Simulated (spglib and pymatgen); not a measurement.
## PrPt5 in P6/mmm

Space group P6/mmm (No. 191); a = b = 5.4039 Å, c = 4.4008 Å, α = β = 90.00°, γ = 120.00°

| atom | site | symmetry | x | y | z |
|---|---|---|---|---|---|
| Pr | 1a | 6/mmm | 0.0000 | 0.0000 | 0.0000 |
| Pt | 2c | -6m2 | 0.3333 | 0.6667 | 0.0000 |
| Pt | 3g | mmm | 0.5000 | 0.5000 | 0.5000 |

The cell is strained by -3 % along [111]; perpendicular directions and fractional coordinates are kept.

Task: What space group results, and how do the sites split?

Result: Monoclinic, point group 2/m (order 4, from 24), Pearson symbol mS12. Geometry alone; nothing is said of energy. Sites in one of the equivalent settings:

Space group C2/m (No. 12); a = 5.307 Å, b = 9.360 Å, c = 4.349 Å, α = γ = 90.00°, β = 91.71°

| atom | site | symmetry | x | y | z |
|---|---|---|---|---|---|
| Pr | 2a | 2/m | 0.0000 | 0.0000 | 0.0000 |
| Pt | 4g | 2 | 0.0000 | 0.3333 | 0.0000 |
| Pt | 4f | -1 | 0.2500 | 0.2500 | 0.5000 |
| Pt | 2d | 2/m | 0.0000 | 0.5000 | 0.5000 |

Coordinates from mp-1037 of the Materials Project (computed, not measured). Analysis: spglib and pymatgen, 0.01 Å.
